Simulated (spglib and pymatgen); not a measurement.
**Nd: a form to analyse**

A powder of Nd is cubic.

Simulated powder pattern, Ag Kα, λ = 0.560885 Å (kinematic, ideal powder, no thermal factors, no anomalous dispersion; the 18 strongest lines at most, above 1 %, up to 2θ = 30°):

| 2θ (°) | I/Imax (%) |
|---|---|
| 10.70 | 100 |
| 12.36 | 52 |
| 17.51 | 41 |
| 20.57 | 52 |
| 21.49 | 15 |
| 24.87 | 7.3 |
| 27.14 | 22 |
| 27.86 | 20 |

Task: Index the lines and give the lattice centring and cell parameters.

Result: With 1/d² = (h² + k² + l²)/a², the values of sin²θ stand in the ratios 3 : 4 : 8 : 11 : 12 : 16 : 19 : 20. Centring F, a = b = c = 5.210 Å, α = β = γ = 90.00°. Lines: 10.70° (111), 12.36° (200), 17.51° (220), 20.57° (311), 21.49° (222), 24.87° (400), 27.14° (331), 27.86° (420). The structure behind the pattern has space group Fm-3m (No. 225); the lines alone need not fix it.

Coordinates from mp-159 of the Materials Project (computed, not measured). Worked out with spglib and pymatgen to 0.01 Å.
